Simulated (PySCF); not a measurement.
Gas-phase reaction: SF₃ + S₂ = 3 SF

Energies from PySCF, thermal terms from the rigid-rotor harmonic-oscillator model, ideal gas at 1 bar. Table values come from the NASA 1993 polynomials. After a fit of one offset per element over all species, the range-separated, M06-2X, PBE0/def2-QZVP and CCSD(T)/def2-TZVPP enthalpies, where run, lie to one side of the table for SF₃ (+47 kJ/mol): a fault of the table's entry, another state or a shared error of the levels is possible; this was not checked at source. S°(298 K) at PBE0/def2-TZVP differs from the NASA 1993 table for SF₃ (+10 J/mol/K); whether the harmonic model or the table's entry is off was not settled. † marks an energy on the PBE0/def2-TZVP geometry and frequencies; other levels use their own. CCSD(T) freezes the core. 6-31G* has spherical d functions here. Open shells (unrestricted): SF₃ (multiplicity 2), S₂ (multiplicity 3), SF (multiplicity 2, electronic degeneracy 4). Spin-orbit splitting is ignored; it lowers the true energy and changes the entropy of SF. B3LYP is the form with VWN-RPA correlation. For this reaction the table lies outside the span of B3LYP, CCSD(T), M06-2X, MP2, PBE0, r2SCAN, ωB97M-V, ωB97X-V in their largest bases here; which side is off was not settled. CCSD(T) isn't extrapolated to the basis-set limit; its ΔH°(298 K) is 261.9 kJ in def2-SVP and 318.0 kJ in def2-TZVPP. The harmonic model lacks anharmonicity and excited electronic states, which grow with temperature; levels with a mode under 35 cm⁻¹ are left out. The table's entry may be an old estimate for SF₃, S₂, SF (not checked at source).

```csv
level,"ΔH°(298 K), kJ",minus table,"ΔG°(800 K), kJ"
table,413.6,-,283.4
B3LYP/6-31G*,310.1,-103.5,184.5
BLYP/def2-TZVP†,345.3,-68.3,219.9
CCSD(T)/def2-SVP†,261.9,-151.7,136.5
HF/def2-TZVP†,175.7,-237.9,50.3
M06-2X/def2-TZVP†,329.6,-84.0,204.2
PBE/def2-TZVP†,392.5,-21.1,267.1
PBE0/def2-TZVP,362.4,-51.2,237.0
r2SCAN/def2-TZVP†,397.6,-16.0,272.3
```
